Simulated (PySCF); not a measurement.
C₄H₁₃NSi₂, SMILES C(=C\[SiH2]N(C)C)/[SiH3] (GFN2-xTB optimised geometry):

```
20

Si    -1.986     2.607    -0.757
C     -1.452     0.804    -0.758
C     -0.494     0.277     0.000
Si     0.021    -1.533     0.000
N      1.743    -1.533     0.000
C      2.501    -0.633    -0.834
C      2.484    -2.722     0.330
H     -1.252     3.339     0.276
H     -1.703     3.197    -2.070
H     -3.426     2.688    -0.498
H     -1.972     0.143    -1.445
H      0.023     0.933     0.692
H     -0.360    -2.212     1.244
H     -0.625    -2.212    -1.141
H      3.426    -0.346    -0.324
H      1.917     0.262    -1.035
H      2.773    -1.095    -1.792
H      2.724    -3.316    -0.561
H      3.424    -2.451     0.820
H      1.900    -3.339     1.008
```

Level of theory: B3LYP/def2-SVP (PySCF).

Q: What are the frontier orbital energies and the dipole moment?

A: HOMO-2 -7.97 eV, HOMO-1 -7.68 eV, HOMO -5.99 eV, LUMO -0.85 eV, LUMO+1 1.00 eV; dipole moment 0.83 D.

On the same geometry PBE/def2-SVP (PySCF 2.14.0) gives HOMO-2 -6.90 eV, HOMO-1 -6.82 eV, HOMO -4.88 eV, LUMO -1.68 eV, LUMO+1 0.32 eV; dipole moment 0.85 D.

Meta-Löwdin charges at B3LYP/def2-SVP: Si1 0.51, C2 -0.30, C3 -0.31, Si4 0.75, N5 -0.43, C6 -0.17, C7 -0.17, H8 -0.11, H9 -0.11, H10 -0.11, H11 0.10, H12 0.10, H13 -0.13, H14 -0.15, H15 0.09, H16 0.10, H17 0.07, H18 0.07, H19 0.09, H20 0.10.
